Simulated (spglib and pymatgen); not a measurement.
**BiBr3: one structure**

An unreduced description of a crystal follows.

```
CELL_PARAMETERS angstrom
     -2.26803    12.79576     7.04421
      0.00000   -12.79576     0.00000
      9.93973    12.79576    -7.04421
ATOMIC_POSITIONS crystal
  Bi 0.75306 0.72843 0.23725
  Bi 0.74268 0.38157 0.23421
  Bi 0.24268 0.71501 0.23421
  Bi 0.25306 0.39499 0.23725
  Br 0.30553 0.88342 0.00509
  Br 0.23778 0.59596 0.46772
  Br 0.73778 0.95784 0.46772
  Br 0.19021 0.22658 0.46637
  Br 0.77264 0.53190 0.00883
  Br 0.22310 0.93616 0.46263
  Br 0.72310 0.57810 0.46263
  Br 0.25796 0.51404 0.00374
  Br 0.69021 0.22938 0.46637
  Br 0.27264 0.17384 0.00883
  Br 0.80553 0.88062 0.00509
  Br 0.75796 0.15216 0.00374
```

Task: Determine the space group and list the independent atoms.

Result: Monoclinic, point group 2/m, Pearson symbol mP16; the primitive cell holds 16 atoms. Sites, in one of the equivalent choices of origin:

Space group P2₁/c (No. 14); a = 7.6717 Å, b = 12.7958 Å, c = 7.4003 Å, α = 90.00°, β = 107.85°, γ = 90.00°

| atom | site | symmetry | x | y | z |
|---|---|---|---|---|---|
| Bi | 4e | 1 | 0.0015 | 0.1667 | 0.0037 |
| Br | 4e | 1 | 0.2320 | 0.3191 | 0.2579 |
| Br | 4e | 1 | 0.2306 | 0.9986 | 0.2117 |
| Br | 4e | 1 | 0.2269 | 0.6790 | 0.2483 |

Structure: Materials Project mp-2913080, relaxed with DFT. Analysis: spglib and pymatgen, 0.01 Å.
